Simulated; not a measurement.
**Molecular dynamics of AlN, 2100 K**

System: AlN (zinc blende; a metastable form), cell Al32N32, begun in the crystal structure, held near 2 GPa [in the run: it stayed crystalline; mean temperature 2210 K (target 2100 K); density 3.08 g/cm³, volume +5 % from the start crystal's].

The numbers are results of PBE (plane waves, PAW), not measurements.

```json
{
  "number_of_atoms": "64",
  "time_step": "1.0 fs; target pressure 2 GPa",
  "sampled_time": "3.0 ps (NVE); in preparation the cell's shape was held",
  "plane_wave_cutoff": "420 eV",
  "k-points": "Γ only",
  "Fermi-Dirac width": "0.181 eV",
  "spin": "not polarised; no spin-orbit coupling"
}
```

| Item | Result |
|---|---|
| mean temperature | 2210 ± 1 K |
| mean pressure | 1.79 ± 0.08 GPa |
| volume per atom | 11.1 Å³ |
| density | 3.08 g/cm³ |
| first peak of g(Al-Al) | 3.13 Å, height 4.9 |
| first peak of g(Al-N) | 1.90 Å, height 6.1 |
| first minimum of g(Al-N) | near 2.8 Å (within a stretch where g is nil) |
| first peak of g(N-N) | 3.15 Å, height 5.0 |
| coordination of Al (bonds up to Al-N 2.78 Å) | 4.00 (4-fold 100 %) |
| coordination of N (bonds up to Al-N 2.78 Å) | 4.00 (4-fold 100 %) |
| N-Al-N angle | mean 109°, spread 8°, most frequent near 110° |
| Al-N-Al angle | mean 109°, spread 8°, most frequent near 110° |
| state | no diffusion is seen within 3.0 ps, and the crystal keeps its order |
| mean vibrational (phonon) frequency | 14.5 THz |
| list of vibrational (phonon) peaks (above a quarter of the tallest; of peaks within two resolution widths the taller alone) | 6.6, 9.9, 11.6, 17.4, 19.4 THz (resolution 0.7 THz) |
| Kohn-Sham gap at the supercell's Γ point, along the run | mean 2.05 eV, spread 0.25, from 1.31 to 2.65 eV |

The cell was prepared with CHGNet: settle: 1200 steps of 1.0 fs, 2100 K, Langevin with a Berendsen-type barostat every 10 steps; hold: 300 steps, 2100 K, NVT (Langevin) at the mean cell. DFT then ran 340 Langevin steps, with the cell rescaled towards the target pressure between stages. A crystal that survives a few picoseconds in a small periodic cell needn't be the stable phase at this temperature. On the run's last frame a denser k-mesh moved the forces by 0.029 eV/Å rms, the static pressure by 0.23 GPa and the free energy by -15 meV/atom, which is about how far such values are converged. Warnings of the run: stress scf threshold loose, symmetry auto disabled.

Averages come from a short run of a small periodic cell.

The run took very roughly 10 core-hours.
